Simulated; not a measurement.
# Y on Pd(110): change of the work function, part 3 of 5

Aim: the work function of Pd(110) at several coverages of Y (hollow site), and the dipole that each adsorbate carries.

Plane-wave DFT, PBE, built-in PAW (the session's first sound run).

So far, work function, upper face (eV): step 2 (the clean slab) 4.74; step 3 (21 atoms, coverage 0.25 ML, cell 2x2) 3.05.

## 4. The covered slab, k-mesh 4×6×1, coverage 0.5 ML

System of this step: YPd10 (Y/Pd(110)). The cell holds 22 atoms: 20 Pd and 2 Y. Its edges and angles: a = 7.780 Å, b = 5.501 Å, c = 26.051 Å, α = 90.0°, β = 90.0°, γ = 90.0°. Vacuum lies along c.

Another coverage, to see how the dipoles act on each other as their distance changes.

The input, input.yaml:

```yaml
crystal:
  lattice:
    - [7.78, 0.0, 0.0]
    - [0.0, 5.5012907576, 0.0]
    - [0.0, 0.0, 26.0514526071]
  atoms:
    - { symbol: Pd, position: [0.0, 0.0, 0.3454701792] }
    - { symbol: Pd, position: [0.25, 0.25, 0.3982627321] }
    - { symbol: Pd, position: [0.0, 0.0, 0.4526306515] }
    - { symbol: Pd, position: [0.25, 0.25, 0.5086972389] }
    - { symbol: Pd, position: [0.0, 0.0, 0.5584965617] }
    - { symbol: Pd, position: [0.0, 0.5, 0.3454701792] }
    - { symbol: Pd, position: [0.25, 0.75, 0.3982627321] }
    - { symbol: Pd, position: [0.0, 0.5, 0.4526306515] }
    - { symbol: Pd, position: [0.25, 0.75, 0.5086972389] }
    - { symbol: Pd, position: [0.0, 0.5, 0.5584965617] }
    - { symbol: Pd, position: [0.5, 0.0, 0.3454701792] }
    - { symbol: Pd, position: [0.75, 0.25, 0.3982627321] }
    - { symbol: Pd, position: [0.5, 0.0, 0.4526306515] }
    - { symbol: Pd, position: [0.75, 0.25, 0.5086972389] }
    - { symbol: Pd, position: [0.5, 0.0, 0.5584965617] }
    - { symbol: Pd, position: [0.5, 0.5, 0.3454701792] }
    - { symbol: Pd, position: [0.75, 0.75, 0.3982627321] }
    - { symbol: Pd, position: [0.5, 0.5, 0.4526306515] }
    - { symbol: Pd, position: [0.75, 0.75, 0.5086972389] }
    - { symbol: Pd, position: [0.5, 0.5, 0.5584965617] }
    - { symbol: "Y", position: [0.25, 0.25, 0.6545298208] }
    - { symbol: "Y", position: [0.75, 0.75, 0.6545298208] }
kpoints:
  mp_grid: { grid: [4, 6, 1] }
hamiltonian:
  xc: pbe
scf:
  occupations: { method: fermi_dirac, width: 0.1 }
  convergence: { dr2_threshold: 1.0e-08 }
efield:
  axis: 3
  dipole_correction: true
  ramp_position: 0.97
  ramp_width: 0.06
relax:
  f_tol: 0.02
  max_steps: 60
  constraints: [{ sites: [0, 1, 5, 6, 10, 11, 15, 16] }]
output:
  bader: true
  dos: { projected: true, e_range: [-8, 4] }
  write_potential: true
  write_density: true
  volumetric_format: npy
```

Started as:

```
$ dft run input.yaml --threads 4 --pin off --max-ram 12288MiB --backend cpu --events-out ev --progress --plain --runs-dir out
```

Numbers of over 12 decimals in the logs are rounded to 6 here.

The log of the run:

```text
[...]
Crystal: 22 atoms, lattice volume = 1115.003 Å³
Basis set: ecut = 420 eV, 21755 PW (Γ), exchange–correlation on 108×80×360 points (8 copies of the dense FFT grid, shifted against one another)
Bands: 230, of which v1, the nominal top of the filled ones, is band 191 counted from 1 (190 counted from 0)
Symmetry: 8 space group operations
[...]
k-points: 12 of 24
[...]
SCF iter   1: F=—  HF=-147146.577179 eV  |F-HF|=—  |Δ(HF+E_count)|=         —  Δρ=6.27e-3  dr2=2.94e0  ethr=1.77e-3  p=0.351 e·Å  D=5.70e-2 V/Å  ΔV_dip=-1.49 eV  dr2_dipole=2.53e-1  V_vac-E_F(+/−)=3.08/4.56 eV  ⟨swp⟩=7.2  Hψ=11161  notcnv=0  defer=75
[...]
SCF iter  12: F=-147146.519122 eV  HF=-147146.519122 eV  |F-HF|=2.76e-8  |Δ(HF+E_count)|=   2.62e-7  Δρ=4.99e-7  dr2=5.85e-9  ethr=2.62e-12  p=0.401 e·Å  D=6.50e-2 V/Å  ΔV_dip=-1.69 eV  dr2_dipole=3.29e-10  V_vac-E_F(+/−)=3.11/4.81 eV  ⟨swp⟩=17.2  Hψ=18464  notcnv=0
SCF 1 converged in 12 iterations: F = -147146.519122 eV  dr2 = 5.85e-9
[...]
relax step   1: F+E_penalty+E_count = -147146.51912225 eV  Δ(F+E_penalty+E_count) = +0.000e0 eV  max|allowed force component| = 2.790e0 eV/Å  Δτ_max = 0.0000 Å  (12 SCF iters, accepted)
[...]
SCF iter  12: F=-147148.058688 eV  HF=-147148.058688 eV  |F-HF|=4.25e-9  |Δ(HF+E_count)|=   2.76e-8  Δρ=6.95e-7  dr2=7.66e-9  ethr=2.62e-12  p=0.437 e·Å  D=7.10e-2 V/Å  ΔV_dip=-1.85 eV  dr2_dipole=1.52e-11  V_vac-E_F(+/−)=2.98/4.83 eV  ⟨swp⟩=13.5  Hψ=19372  notcnv=0
SCF 2 converged in 12 iterations: F = -147148.058688 eV  dr2 = 7.66e-9
[...]
relax step   2: F+E_penalty+E_count = -147148.05868758 eV  Δ(F+E_penalty+E_count) = -1.540e0 eV  max|allowed force component| = 2.963e0 eV/Å  Δτ_max = 0.1950 Å  (12 SCF iters, accepted)
SCF iter   1: F=—  HF=-147149.513589 eV  |F-HF|=—  |Δ(HF+E_count)|=         —  Δρ=3.97e-3  dr2=3.61e-1  ethr=1.17e-3  p=0.437 e·Å  D=7.10e-2 V/Å  ΔV_dip=-1.85 eV  dr2_dipole=2.88e-4  V_vac-E_F(+/−)=3.00/4.84 eV  ⟨swp⟩=5.0  Hψ=7605  notcnv=0  defer=118
[...]
SCF iter  12: F=-147149.479882 eV  HF=-147149.479882 eV  |F-HF|=1.95e-8  |Δ(HF+E_count)|=   9.28e-9  Δρ=4.02e-7  dr2=3.30e-9  ethr=2.62e-12  p=0.488 e·Å  D=7.92e-2 V/Å  ΔV_dip=-2.06 eV  dr2_dipole=1.21e-10  V_vac-E_F(+/−)=2.79/4.85 eV  ⟨swp⟩=15.0  Hψ=17414  notcnv=0
SCF 3 converged in 12 iterations: F = -147149.479882 eV  dr2 = 3.30e-9
relax step   3: F+E_penalty+E_count = -147149.47988189 eV  Δ(F+E_penalty+E_count) = -1.421e0 eV  max|allowed force component| = 2.785e0 eV/Å  Δτ_max = 0.1950 Å  (12 SCF iters, accepted)
[...]
relax step   4: F+E_penalty+E_count = -147150.67345271 eV  Δ(F+E_penalty+E_count) = -1.194e0 eV  max|allowed force component| = 2.148e0 eV/Å  Δτ_max = 0.1985 Å  (12 SCF iters, accepted)
[...]
relax step   5: F+E_penalty+E_count = -147151.39369489 eV  Δ(F+E_penalty+E_count) = -7.202e-1 eV  max|allowed force component| = 1.122e0 eV/Å  Δτ_max = 0.1950 Å  (11 SCF iters, accepted)
[...]
relax step   6: F+E_penalty+E_count = -147151.56169692 eV  Δ(F+E_penalty+E_count) = -1.680e-1 eV  max|allowed force component| = 5.105e-1 eV/Å  Δτ_max = 0.2000 Å  (13 SCF iters, accepted)
[...]
relax step   7: F+E_penalty+E_count = -147151.65044045 eV  Δ(F+E_penalty+E_count) = -8.874e-2 eV  max|allowed force component| = 2.735e-1 eV/Å  Δτ_max = 0.0953 Å  (12 SCF iters, accepted)
[...]
relax step   8: F+E_penalty+E_count = -147151.65651393 eV  Δ(F+E_penalty+E_count) = -6.073e-3 eV  max|allowed force component| = 1.737e-1 eV/Å  Δτ_max = 0.0638 Å  (11 SCF iters, accepted)
SCF iter   1: F=—  HF=-147151.662335 eV  |F-HF|=—  |Δ(HF+E_count)|=         —  Δρ=7.26e-4  dr2=1.20e-2  ethr=6.10e-5  p=0.599 e·Å  D=9.73e-2 V/Å  ΔV_dip=-2.53 eV  dr2_dipole=8.49e-4  V_vac-E_F(+/−)=2.37/4.90 eV  ⟨swp⟩=3.0  Hψ=5645  notcnv=0  defer=156
[...]
SCF iter  10: F=-147151.661096 eV  HF=-147151.661096 eV  |F-HF|=5.73e-9  |Δ(HF+E_count)|=   4.05e-8  Δρ=2.43e-7  dr2=1.47e-9  ethr=2.62e-12  p=0.599 e·Å  D=9.72e-2 V/Å  ΔV_dip=-2.53 eV  dr2_dipole=1.38e-10  V_vac-E_F(+/−)=2.37/4.90 eV  ⟨swp⟩=12.4  Hψ=17192  notcnv=0
SCF 9 converged in 10 iterations: F = -147151.661096 eV  dr2 = 1.47e-9
relax step   9: F+E_penalty+E_count = -147151.66109611 eV  Δ(F+E_penalty+E_count) = -4.582e-3 eV  max|allowed force component| = 7.328e-3 eV/Å  Δτ_max = 0.0295 Å  (10 SCF iters, accepted)
[...]
SCF converged after 10 iterations
Free energy (F): -147151.661096 eV
[...]
Internal energy: -147150.583056 eV  (E = F + TS)
E sigma→0 (E₀):  -147151.122076 eV
Entropy (-TS):   -1.078040 eV (-49.002 meV/atom)
Fermi energy:    3.362583 eV
Dipole field:    D = 0.097196 V/Å  (p = 0.598910 e·Å, saw-weighted, corrected)
Work function:   Φ+ = 2.3672 eV   Φ− = 4.8993 eV
[...]
--- Forces (eV/Å), atoms counted from 1 ---
  atom   1  Pd     0.00000000    -0.00000000     0.18798213
  atom   2  Pd     0.00000000     0.00000000    -0.25834662
  atom   3  Pd     0.00000000    -0.00000000     0.00066550
  atom   4  Pd    -0.00000000     0.00000000    -0.00420762
  atom   5  Pd     0.00000000     0.00000000    -0.00073327
  atom   6  Pd     0.00000000     0.00000000     0.18798213
  atom   7  Pd     0.00000000    -0.00000000    -0.11934059
  atom   8  Pd     0.00000000     0.00000000     0.00066550
  atom   9  Pd    -0.00000000     0.00000000    -0.00124307
  atom  10  Pd     0.00000000    -0.00000000    -0.00073327
  atom  11  Pd     0.00000000     0.00000000     0.18798213
  atom  12  Pd     0.00000000     0.00000000    -0.11934059
  atom  13  Pd     0.00000000     0.00000000     0.00066550
  atom  14  Pd    -0.00000000     0.00000000    -0.00124307
  atom  15  Pd     0.00000000     0.00000000    -0.00073327
  atom  16  Pd     0.00000000    -0.00000000     0.18798213
  atom  17  Pd     0.00000000     0.00000000    -0.25834662
  atom  18  Pd     0.00000000     0.00000000     0.00066550
  atom  19  Pd     0.00000000     0.00000000    -0.00420762
  atom  20  Pd     0.00000000     0.00000000    -0.00073327
  atom  21  Y      0.00000000     0.00000000     0.00732808
  atom  22  Y      0.00000000     0.00000000     0.00732808
  max |Σ_I F_I| component: 3.78e-5 eV/Å
--- Band table (eV; the first three rows and the last of 12) ---
  k-point 0: bands = [... 187 lower, 3.4049, 3.4063, 3.4183, 3.4521, 3.4549, 3.4936, 3.5085, 3.5282, ... 35 higher]
  k-point 1: bands = [... 187 lower, 3.1799, 3.2650, 3.2723, 3.3491, 3.3708, 3.4775, 3.9090, 3.9191, ... 35 higher]
  k-point 2: bands = [... 187 lower, 3.1338, 3.2031, 3.2271, 3.2846, 3.4206, 3.4509, 3.4576, 3.4723, ... 35 higher]
  k-point 11: bands = [... 187 lower, 3.0123, 3.1728, 3.1728, 3.1770, 3.1770, 3.4320, 3.4320, 3.4504, ... 35 higher]
--- Relaxed structure (9 steps of the walk, 9 accepted, 0 SCFs on fresh bases) ---
  F+E_penalty+E_count = -147151.66109611 eV   max|allowed force component| = 7.328e-3 eV/Å
  atoms:
    - { symbol: Pd, position: [0.0, 0.0, 0.345470] }
    - { symbol: Pd, position: [0.25, 0.25, 0.3982627321] }
    - { symbol: Pd, position: [0, 0, 0.453147] }
    - { symbol: Pd, position: [0.25, 0.25, 0.507693] }
    - { symbol: Pd, position: [0, 0, 0.563586] }
    - { symbol: Pd, position: [0.0, 0.5, 0.345470] }
    - { symbol: Pd, position: [0.25, 0.75, 0.3982627321] }
    - { symbol: Pd, position: [0, 0.5, 0.453147] }
    - { symbol: Pd, position: [0.25, 0.75, 0.511068] }
    - { symbol: Pd, position: [0, 0.5, 0.563586] }
    - { symbol: Pd, position: [0.5, 0.0, 0.345470] }
    - { symbol: Pd, position: [0.75, 0.25, 0.3982627321] }
    - { symbol: Pd, position: [0.5, 0, 0.453147] }
    - { symbol: Pd, position: [0.75, 0.25, 0.511068] }
    - { symbol: Pd, position: [0.5, 0, 0.563586] }
    - { symbol: Pd, position: [0.5, 0.5, 0.345470] }
    - { symbol: Pd, position: [0.75, 0.75, 0.3982627321] }
    - { symbol: Pd, position: [0.5, 0.5, 0.453147] }
    - { symbol: Pd, position: [0.75, 0.75, 0.507693] }
    - { symbol: Pd, position: [0.5, 0.5, 0.563586] }
    - { symbol: Y, position: [0.25, 0.25, 0.614441] }
    - { symbol: Y, position: [0.75, 0.75, 0.614441] }
--- Bader charges: 22 sites ---
  site symbol  charge [e]  shift [e]
     0     Pd     -0.0142     0.0000
     1     Pd     -0.0083     0.0000
     2     Pd     -0.0029     0.0000
     3     Pd     -0.1623     0.0000
     4     Pd     -0.5888     0.0000
     5     Pd     -0.0142     0.0000
     6     Pd     -0.0006     0.0000
     7     Pd     -0.0029     0.0000
     8     Pd     -0.0447     0.0000
     9     Pd     -0.5888     0.0000
    10     Pd     -0.0142     0.0000
    11     Pd     -0.0006     0.0000
    12     Pd     -0.0029     0.0000
    13     Pd     -0.0447     0.0000
    14     Pd     -0.5888     0.0000
    15     Pd     -0.0142     0.0000
    16     Pd     -0.0083     0.0000
    17     Pd     -0.0029     0.0000
    18     Pd     -0.1623     0.0000
    19     Pd     -0.5888     0.0000
    20      Y      1.4278     0.0000
    21      Y      1.4278     0.0000
  estimated error of the sums over rays = 4.2e-4 e
```

The job ended after 18 min (4 threads of Intel Xeon Platinum 8259CL at 2.50GHz (Skylake/Cascade Lake), shared host; peak memory 6.3 GiB; 68 min of CPU time).

Step by step:

| step | energy less that of the first step (eV) | largest force component (eV/Å) |
| --- | --- | --- |
| 1 | 0.0000 | 2.7898 |
| 2 | -1.5396 | 2.9626 |
| 3 | -2.9608 | 2.7852 |
| 4 | -4.1543 | 2.1482 |
| 5 | -4.8746 | 1.1223 |
| 6 | -5.0426 | 0.5105 |
| 7 | -5.1313 | 0.2735 |
| 8 | -5.1374 | 0.1737 |
| 9 | -5.1420 | 0.0073 |

The run keeps the 8 symmetry operations that it works with, so distortions that break them were not tested.

The atoms that moved most (Å):

| atom | dx | dy | dz | length |
| --- | --- | --- | --- | --- |
| Y21 | 0.000 | 0.000 | -1.044 | 1.044 |
| Y22 | 0.000 | 0.000 | -1.044 | 1.044 |
| Pd5 | 0.000 | 0.000 | 0.133 | 0.133 |
| Pd10 | 0.000 | 0.000 | 0.133 | 0.133 |
| Pd15 | 0.000 | 0.000 | 0.133 | 0.133 |
| Pd20 | 0.000 | 0.000 | 0.133 | 0.133 |
| Pd9 | 0.000 | 0.000 | 0.062 | 0.062 |
| Pd14 | 0.000 | 0.000 | 0.062 | 0.062 |

The relaxed structure:

```xyz
22
Lattice="7.7800 0.0000 0.0000 0.0000 5.5013 0.0000 0.0000 0.0000 26.0515" Properties=species:S:1:pos:R:3
Pd    0.0000    0.0000    9.0000
Pd    1.9450    1.3753   10.3753
Pd    0.0000    0.0000   11.8051
Pd    1.9450    1.3753   13.2261
Pd    0.0000    0.0000   14.6822
Pd    0.0000    2.7506    9.0000
Pd    1.9450    4.1260   10.3753
Pd    0.0000    2.7506   11.8051
Pd    1.9450    4.1260   13.3141
Pd    0.0000    2.7506   14.6822
Pd    3.8900    0.0000    9.0000
Pd    5.8350    1.3753   10.3753
Pd    3.8900    0.0000   11.8051
Pd    5.8350    1.3753   13.3141
Pd    3.8900    0.0000   14.6822
Pd    3.8900    2.7506    9.0000
Pd    5.8350    4.1260   10.3753
Pd    3.8900    2.7506   11.8051
Pd    5.8350    4.1260   13.2261
Pd    3.8900    2.7506   14.6822
Y     1.9450    1.3753   16.0071
Y     5.8350    4.1260   16.0071
```

This step gave:

```
energy at zero smearing        : -147151.1221 eV
work function, upper face      : 2.367 eV
work function, lower face      : 4.899 eV
dipole along the normal        : 0.5989 e·Å
step between the vacuum levels : -2.532 eV
```

The density of states has structure finer than the step of the table below, so its rows give means over 0.25 eV, whole bins alone (the curve runs from -8 to 1.98 eV). Peaks (eV: height): -3.430: 65.6, -3.220: 79.9, -2.950: 60.3, -2.290: 63.2, -2.050: 79.8, -1.800: 82.5, -0.450: 62.5.

Density of states against energy, zero at the Fermi level; means over each step:

energy (eV), density of states (states/eV a cell) and a bar:
```
    -6.50        0.0 
    -6.25        0.8 
    -6.00        1.7 #
    -5.75        1.8 #
    -5.50        2.0 #
    -5.25        2.2 #
    -5.00        5.7 ###
    -4.75       17.7 ##########
    -4.50       35.9 #####################
    -4.25       36.2 #####################
    -4.00       41.5 ########################
    -3.75       40.0 #######################
    -3.50       31.5 ###################
    -3.25       46.8 ############################
    -3.00       43.7 ##########################
    -2.75       41.3 ########################
    -2.50       47.9 ############################
    -2.25       49.2 #############################
    -2.00       51.0 ##############################
    -1.75       40.9 ########################
    -1.50       45.9 ###########################
    -1.25       47.9 ############################
    -1.00       44.4 ##########################
    -0.75       42.6 #########################
    -0.50       48.2 ############################
    -0.25       44.7 ##########################
     0.00       36.8 ######################
     0.25        9.4 ######
     0.50        7.3 ####
     0.75       11.7 #######
     1.00       10.9 ######
     1.25       11.8 #######
     1.50       12.9 ########
     1.75       14.5 #########
```

Projected DOS per atom over height of the atomic layer and energy from the Fermi level. Layers: Pd4 Pd4 Pd4 Pd4 Pd4 Y2 from below.

Values in states/eV, 22 rows by 6 columns, each cell a mean:
```
0.05 0.05 0.08 0.10 0.20 2.89
0.07 0.08 0.09 0.15 0.15 2.15
0.06 0.09 0.14 0.21 0.12 1.78
0.20 0.22 0.24 0.23 0.12 0.77
2.43 2.28 1.82 1.12 0.35 0.65
3.37 2.17 2.10 2.06 0.88 0.65
2.42 1.87 2.01 2.32 1.58 0.69
2.85 1.86 1.87 2.13 1.87 0.84
2.42 1.46 1.94 1.87 2.45 0.72
2.62 1.99 2.27 2.17 2.86 0.72
1.78 2.19 1.79 1.68 3.01 0.72
1.66 2.44 1.45 1.59 2.44 0.52
0.89 2.00 1.64 1.83 2.21 0.40
0.67 1.83 2.48 2.25 1.66 0.44
0.31 1.14 1.73 1.79 1.21 0.58
0.04 0.11 0.15 0.18 0.22 0.36
0.01 0.02 0.01 0.02 0.03 0.16
0.00 0.01 0.00 0.01 0.01 0.15
0.00 0.00 0.00 0.00 0.00 0.02
0.00 0.00 0.00 0.00 0.00 0.00
0.00 0.00 0.00 0.00 0.00 0.00
0.00 0.00 0.00 0.00 0.00 0.00
```
Columns: height of the atomic layer (Å) from 9 to 16.0; rows upwards: energy from the Fermi level (eV) from -7.96 to 1.95.

The relaxation took 9 steps and lowered the energy by 5.1 eV; the largest force on the free atoms ends at 0.0073 eV/Å.

The covered face has 2.37 eV, -2.38 eV against the clean one; the bare back face has moved by +0.16 eV, a measure of how thin the slab is.

## 5. The covered slab, k-mesh 8×11×1, coverage 1 ML

System of this step: YPd5 (Y/Pd(110)). The cell holds 6 atoms: 5 Pd and 1 Y. Cell: a = 3.890 Å, b = 2.751 Å, c = 26.051 Å, α = 90.0°, β = 90.0°, γ = 90.0°. Vacuum lies along c.

Another coverage, to see how the dipoles act on each other as their distance changes.

input.yaml, the sections that differ from step 4:

```yaml
crystal:
  lattice:
    - [3.89, 0.0, 0.0]
    - [0.0, 2.7506453788, 0.0]
    - [0.0, 0.0, 26.0514526071]
  atoms:
    - { symbol: Pd, position: [0.0, 0.0, 0.3454701792] }
    - { symbol: Pd, position: [0.5, 0.5, 0.3982627321] }
    - { symbol: Pd, position: [0.0, 0.0, 0.4526306515] }
    - { symbol: Pd, position: [0.5, 0.5, 0.5086972389] }
    - { symbol: Pd, position: [0.0, 0.0, 0.5584965617] }
    - { symbol: "Y", position: [0.5, 0.5, 0.6545298208] }
kpoints:
  mp_grid: { grid: [8, 11, 1] }
relax:
  f_tol: 0.02
  max_steps: 60
  constraints: [{ sites: [0, 1] }]
output:
  bader: true
  write_potential: true
  write_density: true
  volumetric_format: npy
# hamiltonian, scf, efield: as in step 4
```

The log of the run:

```text
[...]
Crystal: 6 atoms, lattice volume = 278.751 Å³
Basis set: ecut = 420 eV, 5463 PW (Γ), exchange–correlation on 54×40×360 points (8 copies of the dense FFT grid, shifted against one another)
Bands: 61, of which v1, the nominal top of the filled ones, is band 51 counted from 1 (50 counted from 0)
Symmetry: 4 space group operations
[...]
- { symbol: Pd, position: [0.0, 0.0, 0.563052] }
    - { symbol: Y, position: [0.5, 0.5, 0.622620] }
--- Bader charges: 6 sites ---
  site symbol  charge [e]  shift [e]
     0     Pd     -0.0160     0.0000
     1     Pd     -0.0090     0.0000
     2     Pd     -0.0012     0.0000
     3     Pd     -0.1441     0.0000
     4     Pd     -0.8109     0.0000
     5      Y      0.9811     0.0000
  estimated error of the sums over rays = 3.8e-4 e
[key lines of the parts left out:]
SCF converged after 12 iterations
Free energy (F): -38711.902397 eV
Fermi energy:    3.848823 eV
Dipole field:    D = 0.056279 V/Å  (p = 0.086696 e·Å, saw-weighted, corrected)
Work function:   Φ+ = 3.3632 eV   Φ− = 4.8293 eV
```

It took 2.1 min on 4 threads; peak memory 0.93 GiB; 7.9 min of CPU time.

The steps of the relaxation:

| step | energy less that of the first step (eV) | largest force component (eV/Å) |
| --- | --- | --- |
| 1 | 0.0000 | 1.5646 |
| 2 | -0.4925 | 1.5341 |
| 3 | -0.8578 | 1.1370 |
| 4 | -1.0349 | 0.4347 |
| 5 | -1.0905 | 0.1404 |
| 6 | -1.0932 | 0.0193 |

The run keeps the 4 symmetry operations that it works with, so distortions that break them were not tested.

The atoms that moved most (Å):

| atom | dx | dy | dz | length |
| --- | --- | --- | --- | --- |
| Y6 | 0.000 | 0.000 | -0.831 | 0.831 |
| Pd5 | 0.000 | 0.000 | 0.119 | 0.119 |
| Pd3 | 0.000 | 0.000 | 0.017 | 0.017 |
| Pd4 | 0.000 | 0.000 | 0.009 | 0.009 |

Final coordinates:

```xyz
6
Lattice="3.8900 0.0000 0.0000 0.0000 2.7506 0.0000 0.0000 0.0000 26.0515" Properties=species:S:1:pos:R:3
Pd    0.0000    0.0000    9.0000
Pd    1.9450    1.3753   10.3753
Pd    0.0000    0.0000   11.8086
Pd    1.9450    1.3753   13.2615
Pd    0.0000    0.0000   14.6683
Y     1.9450    1.3753   16.2202
```

The relaxation took 6 steps and lowered the energy by 1.1 eV; the largest force on the free atoms ends at 0.019 eV/Å.

The covered face has 3.36 eV, -1.38 eV against the clean one; the bare back face has moved by +0.09 eV, a measure of how thin the slab is.

## 6. Work function against coverage

This step: plane-wave DFT, PBE, built-in PAW; work function against coverage.

The runs are now put side by side.

This step gave:

* work function of the clean face: 4.744 eV
* largest change of the work function: -2.377 eV

Table of work function of the covered face by coverage:

| coverage (adsorbates/nm²) | work function of the covered face (eV) |
| --- | --- |
| 0.00 | 4.74 |
| 2.34 | 3.05 |
| 4.67 | 2.37 |
| 9.35 | 3.36 |

The dipole per adsorbate comes from the change of the cell's dipole. Coverage, by row:

| coverage (1/nm²) | coverage (ML) | work function (eV) | change (eV) | dipole per adsorbate, positive end outwards (debye) | mean height of the added atoms over the highest substrate atom (Å) |
| --- | --- | --- | --- | --- | --- |
| 2.336 | 0.25 | 3.05 | -1.694 | 2.017 | 1.218 |
| 4.673 | 0.5 | 2.367 | -2.377 | 1.444 | 1.325 |
| 9.346 | 1 | 3.363 | -1.381 | 0.419 | 1.552 |

(Continued in part 4 of 5.)

[Logs are printed without paths, hosts, clocks, repeated set-up lines and the standing remarks that a program may print on its own settings, such as how far it seeks lower states.]

[Hosts, paths, dates, database ids (printed as entryN), source tags and the programs' standing remarks are cut or masked in the printed files.]

[Maps of the electrostatic potential energy from the program leave out the sawtooth potential of an applied field or a dipole correction, so their vacuum need not be flat; planar profiles and work functions include it.]
